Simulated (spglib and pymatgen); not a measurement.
Rh$_{2}$Se$_{3}$ in Pbcn

Space group Pbcn (No. 60); a = 8.959 Å, b = 6.335 Å, c = 6.469 Å, α = 90.00°, β = 90.00°, γ = 90.00°

```json
[
 {"atom": "Rh", "site": "8d", "symmetry": "1", "x": "0.1067", "y": "0.2519", "z": "0.0332"},
 {"atom": "Se", "site": "8d", "symmetry": "1", "x": "0.1512", "y": "0.3903", "z": "0.3946"},
 {"atom": "Se", "site": "4c", "symmetry": ".2.", "x": "0.0000", "y": "0.0467", "z": "0.7500"}
]
```

Task: What layers does a cut along (100) meet, and what is the surface unit cell?

Result: Surface mesh 6.335 Å × 6.469 Å, angle 90.0°, area 40.98 Å². The stacking repeats (up to a lateral shift) every 8.959 Å. Layers (atoms within 0.1 Å grouped), per mesh:

```tsv
layer	height (Å)	atoms	gap to next (Å)
1	0.00	Se2	0.40
2	0.40	Rh2	0.96
3	1.35	Se2	0.96
4	2.31	Rh2	0.40
5	2.71	Se2	1.77
6	4.48	Se2	0.40
7	4.88	Rh2	0.96
8	5.83	Se2	0.96
9	6.79	Rh2	0.40
10	7.19	Se2	1.77
```

Coordinates from mp-1105666 of the Materials Project (computed, not measured). Worked out with spglib and pymatgen to 0.01 Å.
